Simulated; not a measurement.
Subject: the formation energy of the neutral Ti_i in TiS2 (CdI2 type, P-3m1). Reaction: Ti (hcp) + 16 TiS2 (CdI2 type) → cell A.

Cell A: a supercell of 48 sites of TiS2 (CdI2 type, P-3m1) with Ti off the lattice sites (6 S at 2.39 Å and 2 Ti at 2.76 Å); partly filled levels (a metallic host or states in the gap) with PBE; spin state with PBE: run without spin, k-point mesh 2×2×4.
```yaml
crystal:
  lattice:
    - [13.43643, 0.00000, 0.00000]
    - [-6.71821, 11.63629, 0.00000]
    - [0.00000, 0.00000, 5.51774]
  atoms:
    - { symbol: S, position: [0.08552, 0.17104, 0.25995] }
    - { symbol: S, position: [0.17104, 0.08552, 0.74005] }
    - { symbol: Ti, position: [0.00000, 0.00000, 0.00000] }
    - { symbol: S, position: [0.08447, 0.41857, 0.26066] }
    - { symbol: S, position: [0.16602, 0.33204, 0.74341] }
    - { symbol: Ti, position: [0.00000, 0.25869, 0.00000] }
    - { symbol: S, position: [0.08447, 0.66589, 0.26066] }
    - { symbol: S, position: [0.16638, 0.58319, 0.73699] }
    - { symbol: Ti, position: [0.00000, 0.50000, 0.00000] }
    - { symbol: S, position: [0.08552, 0.91448, 0.25995] }
    - { symbol: S, position: [0.16602, 0.83398, 0.74341] }
    - { symbol: Ti, position: [0.00000, 0.74131, 0.00000] }
    - { symbol: S, position: [0.33204, 0.16602, 0.25659] }
    - { symbol: S, position: [0.41857, 0.08447, 0.73934] }
    - { symbol: Ti, position: [0.25869, 0.00000, 0.00000] }
    - { symbol: S, position: [0.33411, 0.41857, 0.26066] }
    - { symbol: S, position: [0.41857, 0.33411, 0.73934] }
    - { symbol: Ti, position: [0.25869, 0.25869, 0.00000] }
    - { symbol: S, position: [0.33333, 0.66667, 0.25770] }
    - { symbol: S, position: [0.41681, 0.58319, 0.73699] }
    - { symbol: Ti, position: [0.25113, 0.50226, 0.99468] }
    - { symbol: S, position: [0.33411, 0.91553, 0.26066] }
    - { symbol: S, position: [0.41681, 0.83362, 0.73699] }
    - { symbol: Ti, position: [0.25113, 0.74887, 0.99468] }
    - { symbol: S, position: [0.58319, 0.16638, 0.26301] }
    - { symbol: S, position: [0.66589, 0.08447, 0.73934] }
    - { symbol: Ti, position: [0.50000, 0.00000, 0.00000] }
    - { symbol: S, position: [0.58319, 0.41681, 0.26301] }
    - { symbol: S, position: [0.66667, 0.33333, 0.74230] }
    - { symbol: Ti, position: [0.50226, 0.25113, 0.00532] }
    - { symbol: S, position: [0.58143, 0.66589, 0.26066] }
    - { symbol: S, position: [0.66589, 0.58143, 0.73934] }
    - { symbol: Ti, position: [0.50000, 0.50000, 0.00000] }
    - { symbol: S, position: [0.58143, 0.91553, 0.26066] }
    - { symbol: S, position: [0.66796, 0.83398, 0.74341] }
    - { symbol: Ti, position: [0.49774, 0.74887, 0.99468] }
    - { symbol: S, position: [0.83398, 0.16602, 0.25659] }
    - { symbol: S, position: [0.91448, 0.08552, 0.74005] }
    - { symbol: Ti, position: [0.74131, 0.00000, 0.00000] }
    - { symbol: S, position: [0.83362, 0.41681, 0.26301] }
    - { symbol: S, position: [0.91553, 0.33411, 0.73934] }
    - { symbol: Ti, position: [0.74887, 0.25113, 0.00532] }
    - { symbol: S, position: [0.83398, 0.66796, 0.25659] }
    - { symbol: S, position: [0.91553, 0.58143, 0.73934] }
    - { symbol: Ti, position: [0.74887, 0.49774, 0.00532] }
    - { symbol: S, position: [0.82896, 0.91448, 0.25995] }
    - { symbol: S, position: [0.91448, 0.82896, 0.74005] }
    - { symbol: Ti, position: [0.74131, 0.74131, 0.00000] }
    - { symbol: Ti, position: [0.00000, 0.00000, 0.50000] }
```

Reference: Ti (hcp, P6₃/mmc), 2 atoms in the cell; spin state with PBE: run without spin, k-point mesh 24×24×14 on the run's own vectors. Conventional cell: a = 2.887 Å, b = 2.887 Å, c = 4.577 Å, α = 90.00°, β = 90.00°, γ = 120.00°.

Reference: TiS2 (CdI2 type, P-3m1), 48 atoms in the cell, the relaxed perfect crystal repeated, atoms not moved again; metallic (partly filled levels) with PBE; spin state with PBE: run without spin, k-point mesh 2×2×4 on the run's own vectors.

Computed with an electronic-structure code (plane waves, PAW), the program's default PAW set, cutoff 420 eV. The structures are at rest with PBE+D3(BJ), within the held lattices. Neutral cells; Fermi-Dirac smearing of at most 0.10 eV in the solids, energies taken to zero width. Larger cells are relaxed from a start prepared with the learned potential CHGNet, on a coarser mesh till forces fall under 0.03 eV/Å, which some starts already meet. Nuclei at rest; no vibrational terms. The structures are the rest points that the relaxations reached, not proven lowest. Values are for these cell sizes. Mesh and cell size may move defect energies by 0.1 eV or more. The value holds for the reservoirs listed; other chemical potentials shift it. Cell A has symmetry P-3m1 within 0.02 Å and got no random move, so less symmetric positions, which may lie lower, weren't tried.

Q: Estimate the value that PBE+D3(BJ) returns for this input.

A: -3.43 eV, for Ti (hcp) + 16 TiS2 (CdI2 type) → cell A.

The program is a first-principles code.
